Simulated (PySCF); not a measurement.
diethyl selenide (C4H10Se), singlet, at a GFN2-xTB geometry; PySCF with CASSCF(4,3)/STO-3G.

Input for PySCF:
```python
from pyscf import gto, scf, mcscf
import numpy

mol = gto.Mole()
mol.atom = '''
    C     2.62893033    0.23680700   -0.51620863
    C     1.16372045    0.57054170   -0.71398242
    Se    0.02911111   -0.45078383    0.54665665
    C    -1.64788724    0.55661094    0.28117597
    C    -2.27158021    0.34158855   -1.08322272
    H     2.94326743    0.48107427    0.49672910
    H     2.80503660   -0.82447294   -0.68288782
    H     3.23786793    0.80485764   -1.21757653
    H     0.96761371    1.62706791   -0.52111622
    H     0.83973488    0.31935907   -1.72538441
    H    -1.41322353    1.60862980    0.45538342
    H    -2.31071617    0.20693817    1.07419230
    H    -2.46590722   -0.71544265   -1.25161285
    H    -1.61763746    0.70358127   -1.87366793
    H    -3.21491394    0.88176856   -1.14695831
'''
mol.basis = 'sto-3g'
mol.verbose = 4
mol.build()

mf = scf.RHF(mol)
mf.kernel()
mc = mcscf.CASSCF(mf, 3, 4)
mc.fix_spin_(ss=0.0)
mc.kernel()
occ = numpy.linalg.eigvalsh(mc.fcisolver.make_rdm1(mc.ci, mc.ncas, mc.nelecas))[::-1]
ss = mc.fcisolver.spin_square(mc.ci, mc.ncas, mc.nelecas)[0]
print('natural occupations', occ.round(4), ' <S^2>', round(ss, 4))
```

Output, abridged:

```
PySCF version 2.14.0

[INPUT] verbose = 4
[INPUT] num. atoms = 15
[INPUT] num. electrons = 68
[INPUT] charge = 0
[INPUT] spin (= nelec alpha-beta = 2S) = 0
[INPUT] symmetry False subgroup None
[INPUT] Mole.unit = angstrom
[INPUT] Symbol           X                Y                Z      unit          X                Y                Z       unit  Magmom
[...]
nuclear repulsion = 356.84731796713
number of shells = 30
number of NR pGTOs = 144
number of NR cGTOs = 48
basis = sto-3g
ecp = {}

******** <class 'pyscf.scf.hf.RHF'> ********
method = RHF
initial guess = minao
damping factor = 0
level_shift factor = 0
DIIS = <class 'pyscf.scf.diis.CDIIS'>
diis_start_cycle = 1
diis_space = 8
diis_damp = 0
SCF conv_tol = 1e-09
SCF conv_tol_grad = None
SCF max_cycles = 50
direct_scf = True
direct_scf_tol = 1e-13
Set gradient conv threshold to 3.16228e-05
Initial guess from minao.
init E= -2526.07639075368
[...]
cycle= 1 E= -2528.8882322415  delta_E= -2.81  |g|= 0.465  |ddm|=  4.4
[...]
cycle= 2 E= -2529.01156788118  delta_E= -0.123  |g|= 0.136  |ddm|=  1.1
[...]
cycle= 3 E= -2529.01785937155  delta_E= -0.00629  |g|= 0.0301  |ddm|= 0.217
[...]
cycle= 4 E= -2529.01839117981  delta_E= -0.000532  |g|= 0.00492  |ddm|= 0.0696
[...]
cycle= 5 E= -2529.01840446231  delta_E= -1.33e-05  |g|= 0.000701  |ddm|= 0.0117
[...]
cycle= 6 E= -2529.01840473159  delta_E= -2.69e-07  |g|= 0.000164  |ddm|= 0.00142
[...]
cycle= 7 E= -2529.01840474728  delta_E= -1.57e-08  |g|= 2.02e-05  |ddm|= 0.000382
[...]
cycle= 8 E= -2529.01840474757  delta_E= -2.89e-10  |g|= 2.93e-06  |ddm|= 5.49e-05
[...]
Extra cycle  E= -2529.01840474757  delta_E= -8.64e-12  |g|= 1.18e-06  |ddm|= 8.06e-06
converged SCF energy = -2529.01840474757

******** <class 'pyscf.mcscf.mc1step.CASSCF'> ********
CAS (2e+2e, 3o), ncore = 32, nvir = 13
max_cycle_macro = 50
max_cycle_micro = 4
conv_tol = 1e-07
conv_tol_grad = None
orbital rotation max_stepsize = 0.02
orbital rotation threshold for CI restart = 0.01
augmented hessian ah_max_cycle = 30
augmented hessian ah_conv_tol = 1e-12
augmented hessian ah_linear dependence = 1e-14
augmented hessian ah_level shift = 1e-08
augmented hessian ah_start_tol = 2.5
augmented hessian ah_start_cycle = 3
augmented hessian ah_grad_trust_region = 3
kf_trust_region = 3
kf_interval = 4
ci_response_space = 4
ci_grad_trust_region = 3
with_dep4 0
natorb = False
canonicalization = True
sorting_mo_energy = False
ao2mo_level = 2
internal_rotation = False
******** <class 'pyscf.fci.addons.SpinPenaltyFCISolver'> ********
max. cycles = 50
conv_tol = 1e-08
davidson only = True
linear dependence = 1e-12
level shift = 0.001
max iter space = 12
nroots = 1
pspace_size = 400
spin = None
CASCI E = -2529.02216620050  S^2 = 0.0000000
Set conv_tol_grad to 0.000316228
macro iter   1 ( 21 JK    4 micro), CASSCF E = -2529.02294777534  dE = -7.81574836e-04  S^2 = 0.0000000
               |grad[o]|=0.00723  |grad[c]|=0.014  |ddm|=0.012  |maxRot[o]|=0.0939
macro iter   2 ( 21 JK    4 micro), CASSCF E = -2529.02315926056  dE = -2.11485223e-04  S^2 = 0.0000000
               |grad[o]|=0.00401  |grad[c]|=0.00668  |ddm|=0.000597  |maxRot[o]|=0.0451
macro iter   3 ( 21 JK    4 micro), CASSCF E = -2529.02437733406  dE = -1.21807350e-03  S^2 = 0.0000000
               |grad[o]|=0.00243  |grad[c]|=0.0207  |ddm|=0.00237  |maxRot[o]|=0.151
macro iter   4 ( 21 JK    4 micro), CASSCF E = -2529.02806444273  dE = -3.68710866e-03  S^2 = 0.0000000
               |grad[o]|=0.00582  |grad[c]|=0.032  |ddm|=0.0245  |maxRot[o]|=0.188
macro iter   5 ( 21 JK    4 micro), CASSCF E = -2529.03303599242  dE = -4.97154969e-03  S^2 = 0.0000000
               |grad[o]|=0.0111  |grad[c]|=0.029  |ddm|=0.023  |maxRot[o]|=0.206
macro iter   6 ( 21 JK    4 micro), CASSCF E = -2529.03605093522  dE = -3.01494281e-03  S^2 = 0.0000000
               |grad[o]|=0.012  |grad[c]|=0.0134  |ddm|=0.00699  |maxRot[o]|=0.152
macro iter   7 ( 21 JK    4 micro), CASSCF E = -2529.03678296431  dE = -7.32029084e-04  S^2 = 0.0000000
[...]
macro iter  32 ( 21 JK    4 micro), CASSCF E = -2529.03700414640  dE = -4.12604095e-07  S^2 = 0.0000000
               |grad[o]|=0.000513  |grad[c]|=0.000609  |ddm|=0.000155  |maxRot[o]|=0.00139
macro iter  33 ( 21 JK    4 micro), CASSCF E = -2529.03700317362  dE =  9.72780981e-07  S^2 = 0.0000000
               |grad[o]|=0.000494  |grad[c]|=0.00137  |ddm|=0.000325  |maxRot[o]|=0.00273
macro iter  34 ( 21 JK    4 micro), CASSCF E = -2529.03700349124  dE = -3.17615559e-07  S^2 = 0.0000000
               |grad[o]|=0.00051  |grad[c]|=0.000132  |ddm|=2.48e-05  |maxRot[o]|=0.000801
macro iter  35 ( 21 JK    4 micro), CASSCF E = -2529.03700393719  dE = -4.45957085e-07  S^2 = 0.0000000
               |grad[o]|=0.000503  |grad[c]|=0.000608  |ddm|=0.000155  |maxRot[o]|=0.00135
macro iter  36 ( 21 JK    4 micro), CASSCF E = -2529.03700298354  dE =  9.53652943e-07  S^2 = 0.0000000
               |grad[o]|=0.000485  |grad[c]|=0.00137  |ddm|=0.000327  |maxRot[o]|=0.00254
macro iter  37 ( 21 JK    4 micro), CASSCF E = -2529.03700330518  dE = -3.21640982e-07  S^2 = 0.0000000
               |grad[o]|=0.000502  |grad[c]|=0.000132  |ddm|=2.49e-05  |maxRot[o]|=0.000799
macro iter  38 ( 21 JK    4 micro), CASSCF E = -2529.03700377460  dE = -4.69417500e-07  S^2 = 0.0000000
               |grad[o]|=0.000496  |grad[c]|=0.000607  |ddm|=0.000154  |maxRot[o]|=0.0013
macro iter  39 ( 21 JK    4 micro), CASSCF E = -2529.03700285340  dE =  9.21200353e-07  S^2 = 0.0000000
               |grad[o]|=0.000477  |grad[c]|=0.00138  |ddm|=0.00032  |maxRot[o]|=0.00263
macro iter  40 ( 21 JK    4 micro), CASSCF E = -2529.03700316400  dE = -3.10597898e-07  S^2 = 0.0000000
               |grad[o]|=0.000497  |grad[c]|=0.000131  |ddm|=2.55e-05  |maxRot[o]|=0.000793
macro iter  41 ( 21 JK    4 micro), CASSCF E = -2529.03700366084  dE = -4.96842858e-07  S^2 = 0.0000000
               |grad[o]|=0.000491  |grad[c]|=0.000607  |ddm|=0.000153  |maxRot[o]|=0.00123
macro iter  42 ( 21 JK    4 micro), CASSCF E = -2529.03700275103  dE =  9.09812570e-07  S^2 = 0.0000000
               |grad[o]|=0.000473  |grad[c]|=0.00138  |ddm|=0.000322  |maxRot[o]|=0.00246
macro iter  43 ( 21 JK    4 micro), CASSCF E = -2529.03700306850  dE = -3.17473678e-07  S^2 = 0.0000000
               |grad[o]|=0.000493  |grad[c]|=0.000131  |ddm|=2.54e-05  |maxRot[o]|=0.000796
macro iter  44 ( 17 JK    4 micro), CASSCF E = -2529.03701296951  dE = -9.90100898e-06  S^2 = 0.0000000
               |grad[o]|=0.000487  |grad[c]|=0.00152  |ddm|=0.000662  |maxRot[o]|=0.0359
macro iter  45 (  7 JK    2 micro), CASSCF E = -2529.03701736267  dE = -4.39316364e-06  S^2 = 0.0000000
               |grad[o]|=0.000276  |grad[c]|=0.000966  |ddm|=0.000386  |maxRot[o]|=0.0468
macro iter  46 (  7 JK    2 micro), CASSCF E = -2529.03702481883  dE = -7.45616035e-06  S^2 = 0.0000000
               |grad[o]|=0.000266  |grad[c]|=0.00158  |ddm|=0.00075  |maxRot[o]|=0.0572
macro iter  47 (  7 JK    2 micro), CASSCF E = -2529.03703603568  dE = -1.12168468e-05  S^2 = 0.0000000
               |grad[o]|=0.000279  |grad[c]|=0.00209  |ddm|=0.00113  |maxRot[o]|=0.0632
macro iter  48 (  7 JK    2 micro), CASSCF E = -2529.03705113909  dE = -1.51034073e-05  S^2 = 0.0000000
               |grad[o]|=0.000303  |grad[c]|=0.0026  |ddm|=0.0014  |maxRot[o]|=0.0665
macro iter  49 (  7 JK    2 micro), CASSCF E = -2529.03707017187  dE = -1.90327869e-05  S^2 = 0.0000000
               |grad[o]|=0.000329  |grad[c]|=0.00313  |ddm|=0.00152  |maxRot[o]|=0.0682
macro iter  50 (  7 JK    2 micro), CASSCF E = -2529.03709301955  dE = -2.28476761e-05  S^2 = 0.0000000
               |grad[o]|=0.000345  |grad[c]|=0.00364  |ddm|=0.00151  |maxRot[o]|=0.069
1-step CASSCF not converged,  50 macro (962 JK 188 micro) steps
CASSCF canonicalization
Density matrix diagonal elements [1.96620976 1.99731576 0.03647448]
CASSCF energy = -2529.03709301955
CASCI E = -2529.03709301955  E(CI) = -3.93608022473381  S^2 = 0.0000000
natural occupations [1.9991 1.9645 0.0364]  <S^2> 0.0
```

Convergence was not reached.
